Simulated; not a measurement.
Consider the optical edge of SiO2 (Ima2).

It takes space group Ima2 (No. 46, orthorhombic). Conventional cell: a = 10.217 Å, b = 7.958 Å, c = 4.957 Å, α = 90.00°, β = 90.00°, γ = 90.00°. Nearest to Si lie 4 O at 1.61 to 1.62 Å. Nearest to O lie 2 Si at 1.62 Å. O has 2 Si at 1.61 Å nearest. Farther neighbours and most contacts between anions are not listed.

```
Si O
1.0
    -5.10850    3.97895    2.47825
     5.10850   -3.97895    2.47825
     5.10850    3.97895   -2.47825
Si O
4 8
Direct
  0.85660 0.60183 0.45843
  0.14340 0.39817 0.54157
  0.85660 0.89817 0.75477
  0.14340 0.10183 0.24523
  0.87536 0.76410 0.26992
  0.49418 0.60544 0.73008
  0.87536 0.10544 0.61126
  0.49418 0.26410 0.38874
  0.96610 0.79157 0.67453
  0.11704 0.29157 0.32547
  0.09431 0.59431 0.50000
  0.09431 0.09431 0.00000
```

The cell and positions come from the Crystallography Open Database and are kept as given unless a step says otherwise. PAW set soft_2, made with PBE.

A Bethe-Salpeter run (r2SCAN orbitals; 6×6×6 mesh, bands v15 to c4, scissors 2.956 eV, screening to 150 eV, broadening 0.15 eV) has a direct gap of 9.71 eV among its transition levels and RPA ε∞ of 1.84, 1.89 and 1.92.

Predict the lowest singlet and triplet excitons.

The lowest singlet lies at 8.070 eV, 1.638 eV below the direct gap of 9.707 eV and is bright. The lowest triplet lies 180 meV below the lowest singlet; electron-hole exchange lifts the singlet. Averaged over the axes and within the window, the tallest peak of ε₂ lies at 13.7 eV without the electron-hole interaction and at 9.6 eV with it (not always the same feature), and its height goes from 1.2 to 2.3; the share of the area under ε₂ that lies below the direct gap goes from 1 % (broadening alone) to 34 %. One cell of this mesh carries a screened Coulomb term of about 0.62 eV (Madelung constant of a cube times e² over ε∞ and the supercell's size, a rough estimate for this lattice), and the binding is 2.7 times that, so the term does not set it; only a second mesh can show it settled.

Limits: static screening, a rigid shift from a G0W0 run not at the basis limit.

Cost of the run (G0W0 and BSE, r2SCAN, SiO2, 12 atoms, k-mesh 6×6×6, cutoff 500 eV, 327 empty bands, screening cutoff 150 eV, plasmon pole): 1.8 min of wall time on 1 × NVIDIA GB200 (shared by up to 2 runs) with 16 threads of Arm Neoverse V2, shared host.

[Paths, hosts, dates, memory and timing lines, banners, echoed tables and standing remarks are left out of the program output.]

[Logs are printed without paths, hosts, clocks, repeated set-up lines and the standing remarks that a program may print on its own settings, such as how far it seeks lower states.]

[Runs of the session that timed out or met a known fault of the program may be left out.]

[Cells called generated may have been cut or substituted from an entry of the Crystallography Open Database or the Materials Project.]

[Hosts, paths, dates, database ids (printed as entryN), source tags and the programs' standing remarks are cut or masked in the printed files.]
